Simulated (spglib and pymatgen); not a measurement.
```cif
data_Ba12O36Ti12
_chemical_formula_sum 'Ba12 Ti12 O36'
_space_group_name_H-M_alt 'C2221'
_space_group_IT_number 20
_space_group_name_Hall 'C 2c 2'
_cell_length_a 5.77680
_cell_length_b 9.95045
_cell_length_c 14.01903
_cell_angle_alpha 90.000
_cell_angle_beta 90.000
_cell_angle_gamma 90.000
loop_
_space_group_symop_operation_xyz
  'x, y, z'
  '-x, -y, z+1/2'
  'x, -y, -z'
  '-x, y, -z+1/2'
  'x+1/2, y+1/2, z'
  '-x+1/2, -y+1/2, z+1/2'
  'x+1/2, -y+1/2, -z'
  '-x+1/2, y+1/2, -z+1/2'
loop_
_atom_site_label
_atom_site_type_symbol
_atom_site_symmetry_multiplicity
_atom_site_Wyckoff_symbol
_atom_site_fract_x
_atom_site_fract_y
_atom_site_fract_z
_atom_site_occupancy
Ba1 Ba 8 c 0.48700 0.16600 0.09630 1
Ba2 Ba 4 b 0.00000 0.00080 0.75000 1
Ti1 Ti 8 c 0.02090 0.33180 0.34610 1
Ti2 Ti 4 a 0.97580 0.00000 0.00000 1
O1 O 8 c 0.00110 0.16480 0.41990 1
O2 O 8 c 0.25220 0.41800 0.08060 1
O3 O 8 c 0.22380 0.25640 0.25270 1
O4 O 8 c 0.25160 0.41600 0.41920 1
O5 O 4 b 0.00000 0.47950 0.25000 1
```

Task: How many optical modes are there at Γ, of which symmetry, and which show in IR and Raman spectra?

Result: Point group 222, 30 atoms in the primitive cell, 90 modes. Γ = 21A + 24B1 + 22B2 + 23B3. Acoustic: B1 + B2 + B3. IR active: 23B1 + 21B2 + 22B3. Raman active: 21A + 23B1 + 21B2 + 22B3. Silent: none. (Labels as in phonopy's character tables, standard setting.)

Task: Which tensor components does the point group allow?

Result: 
| Property | Result |
|---|---|
| Point group | 222 |
| Centre of inversion | no |
| Chiral (Sohncke) group | yes |
| Spontaneous polarisation | forbidden |
| Dielectric tensor | 3 independent; non-zero ε11, ε22, ε33 |
| Piezoelectric tensor | 3 independent; non-zero d14, d25, d36 |
| Elastic tensor | 9 independent; non-zero C11, C12, C13, C22, C23, C33, C44, C55, C66 |

(Cartesian frame: a along x, b in the xy plane; Voigt indices.)

Coordinates from mp-558125 of the Materials Project (computed, not measured). By spglib and pymatgen, symprec 0.01 Å.
